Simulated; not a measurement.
composition Si2Mo, cell Si32Mo16, brought to this temperature after a much hotter stage, at a temperature that wasn't checked against the liquidus, so perhaps supercooled [in the run: it was liquid; mean temperature 2256 K (target 2480 K); density 4.96 g/cm³, volume +13 % from the start cell's; mean pressure -0.5 GPa against a target of 0; one k-point, which a denser mesh shifts by 0.0 GPa in pressure and 0.09 eV/Å in forces]. The atoms began on random sites, so units and networks may differ from a laboratory melt's. Bonds are counted up to Mo-Mo 3.86 Å, Mo-Si 3.54 Å, Si-Si 3.94 Å.

Question: What distribution of Si-Si-Si angles does PBE give?

Answer: mean 96°, standard deviation 35°.
```csv
angle (°),p (1/°)
1.5,0.0000
4.5,0.0000
7.5,0.0000
10.5,0.0000
13.5,0.0000
16.5,0.0000
19.5,0.0000
22.5,0.0000
25.5,0.0000
28.5,0.0001
31.5,0.0003
34.5,0.0014
37.5,0.0038
40.5,0.0058
43.5,0.0076
46.5,0.0084
49.5,0.0087
52.5,0.0089
55.5,0.0087
58.5,0.0088
61.5,0.0084
64.5,0.0086
67.5,0.0084
70.5,0.0086
73.5,0.0081
76.5,0.0086
79.5,0.0085
82.5,0.0088
85.5,0.0093
88.5,0.0094
91.5,0.0099
94.5,0.0101
97.5,0.0103
100.5,0.0100
103.5,0.0098
106.5,0.0099
109.5,0.0093
112.5,0.0087
115.5,0.0085
118.5,0.0082
121.5,0.0077
124.5,0.0075
127.5,0.0074
130.5,0.0068
133.5,0.0067
136.5,0.0064
139.5,0.0061
142.5,0.0058
145.5,0.0054
148.5,0.0051
151.5,0.0045
154.5,0.0042
157.5,0.0037
160.5,0.0032
163.5,0.0027
166.5,0.0023
169.5,0.0017
172.5,0.0013
175.5,0.0008
178.5,0.0003
```
